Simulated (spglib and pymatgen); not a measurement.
Space group Pnma (No. 62); a = 6.0956 Å, b = 8.2036 Å, c = 5.6783 Å, α = β = γ = 90.00°

```
atom  site  symmetry       x       y       z
----  ----  --------  ------  ------  ------
In      4b        -1  0.0000  0.0000  0.5000
Bi      4c       .m.  0.4548  0.2500  0.4879
O       4c       .m.  0.0495  0.2500  0.6332
O       8d         1  0.1840  0.0584  0.1721
```

In the conventional cell, repeated periodically, the Bi atom at (0.4548, 0.2500, 0.4879) of the first cell is replaced by Sc; no atom relaxes.

Task: Which space group has the crystal after this change?

Result: Monoclinic, point group m (order 2, from 8), Pearson symbol mP20. Geometry alone; nothing is said of energy. Sites in one of the equivalent settings:

Space group Pm (No. 6); a = 5.678 Å, b = 8.204 Å, c = 6.096 Å, α = 90.00°, β = 90.00°, γ = 90.00°

```tsv
atom	site	symmetry	x	y	z
In	2c	1	0.5000	0.2500	0.0000
In	2c	1	0.0000	0.2500	0.5000
Bi	1b	m	0.0121	0.5000	0.9548
Bi	1a	m	0.9879	0.0000	0.0452
Bi	1a	m	0.5121	0.0000	0.5452
Sc	1b	m	0.4879	0.5000	0.4548
O	1a	m	0.3668	0.0000	0.9505
O	1b	m	0.6332	0.5000	0.0495
O	1b	m	0.8668	0.5000	0.5495
O	1a	m	0.1332	0.0000	0.4505
O	2c	1	0.1721	0.3084	0.1840
O	2c	1	0.8279	0.1916	0.8160
O	2c	1	0.6721	0.1916	0.3160
O	2c	1	0.3279	0.3084	0.6840
```

The structure is the DFT-relaxed one (GGA, GGA+U or r2SCAN) of Materials Project entry mp-561102. (spglib and pymatgen; tolerance 0.01 Å.)
